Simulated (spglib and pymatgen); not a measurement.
HoTc₂: hexagonal, a = 5.3301 Å, b = 5.3301 Å, c = 8.8222 Å, α = 90.00°, β = 90.00°, γ = 120.00°.

**Question.** Compute d for (111) and (031) and their interplanar angle.

**Answer.** d(111) = 2.551 Å, d(031) = 1.516 Å, angle between normals 30.0°; both lie in the zone [-2 -1 3].

**Question.** Give the spacings of the planes (230) and (-2 2 3) and the angle between them.

**Answer.** d(230) = 1.059 Å, d(-2 2 3) = 1.816 Å, angle between normals 84.8°; both lie in the zone [9 -6 10].

**Question.** Give the spacings of the planes (203) and (2 3 -2) and the angle between them.

**Answer.** d(203) = 1.816 Å, d(2 3 -2) = 1.030 Å, angle between normals 62.0°; both lie in the zone [-9 10 6].

Structure: Materials Project mp-1101968, relaxed with DFT. Worked out with spglib and pymatgen to 0.01 Å.
